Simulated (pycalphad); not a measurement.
CALPHAD calculation (pycalphad, COST 507 light-alloy database (1999)), 1 atm. These are 1990s assessments: newer ones move some temperatures and phases. Kinetics are ignored, which matters at the lower temperatures.

**Question.** How does the equilibrium phase assembly of Mn-55.08Al (wt.%) change on cooling from 2200 K to 520 K?

**Answer.** 
```
T (K)           phases above           phases below
------  --------------------  ---------------------
1342.0                LIQUID   AL8MN5_D810 + LIQUID
1262.4  AL8MN5_D810 + LIQUID  AL11MN4 + AL8MN5_D810
```
Changes were sought between steps of 40 K, so a narrower field can be missed.

Database names, with the compositions (at.%) that they take in these runs: AL8MN5_D810: Al 58-67 Mn 33-42; AL11MN4: Al 73 Mn 27.
